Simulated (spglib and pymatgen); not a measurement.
An unreduced description of a crystal follows.

```
CELL_PARAMETERS angstrom
     -7.06217     4.44839     7.13690
      7.06217     0.00000     0.00000
     -7.06217     4.44839     0.00000
ATOMIC_POSITIONS crystal
  Ge 0.60819 0.67774 0.96162
  Ge 0.39507 0.77770 0.67474
  Ge 0.89507 0.17774 0.67474
  Ge 0.10819 0.27770 0.96162
  Ru 0.56649 0.32492 0.00332
  Ru 0.06649 0.63052 0.00332
  Ru 0.93677 0.82492 0.63304
  Ru 0.43677 0.13052 0.63304
  Tb 0.69276 0.45852 0.37705
  Tb 0.31050 0.99692 0.25931
  Tb 0.19276 0.49692 0.37705
  Tb 0.81050 0.95852 0.25931
```

### Question
Determine the space group and list the independent atoms.

### Answer
Orthorhombic, point group mmm, Pearson symbol oP12; the primitive cell holds 12 atoms. Sites, in one of the equivalent choices of origin:

Space group Pnma (No. 62); a = 7.0622 Å, b = 4.4484 Å, c = 7.1369 Å, α = β = γ = 90.00°

| atom | site | symmetry | x | y | z |
|---|---|---|---|---|---|
| Tb | 4c | .m. | 0.0192 | 0.2500 | 0.1911 |
| Ge | 4c | .m. | 0.2000 | 0.2500 | 0.6066 |
| Ru | 4c | .m. | 0.1528 | 0.7500 | 0.4351 |

Coordinates from mp-21310 of the Materials Project (computed, not measured). By spglib and pymatgen, symprec 0.01 Å.
